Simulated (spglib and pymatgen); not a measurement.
An unreduced description of a crystal follows.

```cif
data_Ba2Cu4Sb4
_chemical_formula_sum 'Ba2 Cu4 Sb4'
_space_group_name_H-M_alt 'P 1'
_space_group_IT_number 1
_cell_length_a 4.69001
_cell_length_b 11.75452
_cell_length_c 11.75452
_cell_angle_alpha 147.225
_cell_angle_beta 90.000
_cell_angle_gamma 66.485
loop_
_space_group_symop_operation_xyz
  'x, y, z'
loop_
_atom_site_label
_atom_site_type_symbol
_atom_site_fract_x
_atom_site_fract_y
_atom_site_fract_z
_atom_site_occupancy
Ba1 Ba 0.36453 0.38709 0.07453 1
Ba2 Ba 0.88791 0.36371 0.57453 1
Cu1 Cu 0.62622 0.12540 0.57453 1
Cu2 Cu 0.62622 0.62540 0.07453 1
Cu3 Cu 0.75490 0.99672 0.07453 1
Cu4 Cu 0.49754 0.75408 0.57453 1
Sb1 Sb 0.00130 0.75032 0.07453 1
Sb2 Sb 0.12622 0.12540 0.07453 1
Sb3 Sb 0.25114 0.00048 0.57453 1
Sb4 Sb 0.12622 0.62540 0.57453 1
```

### Question
Find the space group, the conventional cell and the occupied Wyckoff positions.

### Answer
Tetragonal, point group 4/mmm, Pearson symbol tP10; the primitive cell holds 10 atoms. Sites, in one of the equivalent choices of origin:

Space group P4/nmm, origin choice 1 (No. 129); a = b = 4.6900 Å, c = 10.7783 Å, α = β = γ = 90.00°

| atom | site | symmetry | x | y | z |
|---|---|---|---|---|---|
| Ba | 2c | 4mm | 0.5000 | 0.0000 | 0.2383 |
| Cu | 2a | -4m2 | 0.0000 | 0.0000 | 0.0000 |
| Cu | 2c | 4mm | 0.0000 | 0.5000 | 0.3713 |
| Sb | 2b | -4m2 | 0.5000 | 0.5000 | 0.5000 |
| Sb | 2c | 4mm | 0.0000 | 0.5000 | 0.1249 |

Coordinates from mp-1080702 of the Materials Project (computed, not measured). By spglib and pymatgen, symprec 0.01 Å.
